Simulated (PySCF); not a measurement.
Input for PySCF: R-B3LYP/6-31G* on CH6AlNO (SMILES C[NH][AlH][OH]).

```python
from pyscf import gto, scf, dft, mp
from pyscf.data.elements import chemcore

mol = gto.M(
    atom='''
    C    -1.65210474   -0.28340398   -0.16834434
    N    -0.25456715   -0.55515929    0.13378201
    Al    1.11676386    0.54896370    0.00216999
    O     2.64124726   -0.07459945    0.43385910
    H    -2.03842494   -0.92887961   -0.96480693
    H    -2.29868071   -0.40929426    0.70703429
    H    -1.76465773    0.74867956   -0.50660278
    H    -0.10985732   -1.50259184    0.45182185
    H     0.90567115    2.02749012   -0.49220374
    H     3.45461031    0.42879505    0.40329054
    ''',
    basis='6-31g*',
    cart=True,
    charge=0, spin=0, verbose=3, max_memory=1800)
mf = dft.RKS(mol, xc='b3lyp')
mf.conv_tol = 1e-8
mf.max_cycle = 100
mf.kernel()
if not mf.converged:
    mf = mf.newton().run(mf.mo_coeff, mf.mo_occ)
```

Output:

```
converged SCF energy = -414.192546534069
```

The calculation finished and met its thresholds.

Cost: about 17 core-seconds (a rough figure).
